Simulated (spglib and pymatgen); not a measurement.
```cif
data_Bi2
_chemical_formula_sum 'Bi2'
_space_group_name_H-M_alt 'Im-3m'
_space_group_IT_number 229
_space_group_name_Hall '-I 4 2 3'
_cell_length_a 3.96286
_cell_length_b 3.96286
_cell_length_c 3.96286
_cell_angle_alpha 90.000
_cell_angle_beta 90.000
_cell_angle_gamma 90.000
loop_
_atom_site_label
_atom_site_type_symbol
_atom_site_symmetry_multiplicity
_atom_site_Wyckoff_symbol
_atom_site_fract_x
_atom_site_fract_y
_atom_site_fract_z
_atom_site_occupancy
Bi1 Bi 2 a 0.00000 0.00000 0.00000 1
```

Q: Describe the stacking of atomic layers parallel to (111) and the surface mesh of an ideal cut.

A: Surface mesh 5.604 Å × 5.604 Å, angle 120.0°, area 27.20 Å². The stacking repeats (up to a lateral shift) every 1.144 Å. Layers (atoms within 0.1 Å grouped), per mesh:

```tsv
layer	height (Å)	atoms	gap to next (Å)
1	0.00	Bi	1.14
```

Structure: Materials Project mp-568610, relaxed with DFT. Analysis: spglib and pymatgen, 0.01 Å.
